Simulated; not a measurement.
```cif
data_Ge2Ta2
_chemical_formula_sum 'Ge2 Ta2'
_space_group_name_H-M_alt 'P 1'
_space_group_IT_number 1
_cell_length_a 5.00404
_cell_length_b 5.00404
_cell_length_c 4.35048
_cell_angle_alpha 90.000
_cell_angle_beta 90.000
_cell_angle_gamma 141.335
loop_
_space_group_symop_operation_xyz
  'x, y, z'
loop_
_atom_site_label
_atom_site_type_symbol
_atom_site_fract_x
_atom_site_fract_y
_atom_site_fract_z
_atom_site_occupancy
Ge1 Ge 0.58955 0.41045 0.75000 1
Ge2 Ge 0.41045 0.58955 0.25000 1
Ta1 Ta 0.86611 0.13389 0.75000 1
Ta2 Ta 0.13389 0.86611 0.25000 1
```

**Question.** Find the space group, the conventional cell and the occupied Wyckoff positions.

**Answer.** Orthorhombic, point group mmm, Pearson symbol oS8; the primitive cell holds 4 atoms. Sites, in one of the equivalent choices of origin:

Space group Cmcm (No. 63); a = 3.3131 Å, b = 9.4438 Å, c = 4.3505 Å, α = β = γ = 90.00°

```json
[
 {"atom": "Ge", "site": "4c", "symmetry": "m2m", "x": "0.0000", "y": "0.5895", "z": "0.2500"},
 {"atom": "Ta", "site": "4c", "symmetry": "m2m", "x": "0.0000", "y": "0.1339", "z": "0.7500"}
]
```

Relaxed structure: PBE, not spin-polarised, no dispersion term. The cell is a decorated prototype, which may or may not be a known phase. Worked out with spglib and pymatgen to 0.01 Å.
